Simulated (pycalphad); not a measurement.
Source of the numbers: pycalphad with the COST 507 light-alloy database (1999); pressure 1 atm. The data set is of 1999 and partly superseded. Phase fractions are per mole of atoms.

Q: Give the equilibrium state of Sn-12.15Zn (at.%) at 177 °C.

A: BCT_A5, fraction 0.883, with 0.52 Zn at.%; HCP_ZN, fraction 0.117, with 99.97 Zn at.%.

HCP_ZN is hcp (Zn); BCT_A5 is bct (Sn).
